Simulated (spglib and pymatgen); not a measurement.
## Nd5Sn15Rh8: one structure

Nd5Sn15Rh8: monoclinic, a = 7.3021 Å, b = 4.4716 Å, c = 18.6746 Å, α = 90.00°, β = 90.17°, γ = 90.00°.

Compute d for (-1 3 1) and (-1 3 3) and their interplanar angle.

d(-1 3 1) = 1.456 Å, d(-1 3 3) = 1.422 Å, angle between normals 8.7°; both lie in the zone [310].

Give the spacings of the planes (123) and (112) and the angle between them.

d(123) = 2.021 Å, d(112) = 3.528 Å, angle between normals 13.9°; both lie in the zone [1 1 -1].

Compute d for (1 -1 0) and (-2 3 1) and their interplanar angle.

d(1 -1 0) = 3.813 Å, d(-2 3 1) = 1.376 Å, angle between normals 169.8°; both lie in the zone [-1 -1 1].

Coordinates from mp-1220346 of the Materials Project (computed, not measured). (spglib and pymatgen; tolerance 0.01 Å.)
